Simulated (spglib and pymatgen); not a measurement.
HfPt3 in Pm-3m

Space group Pm-3m (No. 221); a = b = c = 4.002 Å, α = β = γ = 90.00°

| atom | site | symmetry | x | y | z |
|---|---|---|---|---|---|
| Hf | 1a | m-3m | 0.0000 | 0.0000 | 0.0000 |
| Pt | 3c | 4/mm.m | 0.0000 | 0.5000 | 0.5000 |

Question: Do the factor-group analysis of the Γ-point phonons.

Answer: Point group m-3m, 4 atoms in the primitive cell, 12 modes. Γ = 3T1u + T2u. Acoustic: T1u. IR active: 2T1u. Raman active: none. Silent: T2u. (Labels as in phonopy's character tables, standard setting.)

Coordinates from mp-1018054 of the Materials Project (computed, not measured). Worked out with spglib and pymatgen to 0.01 Å.
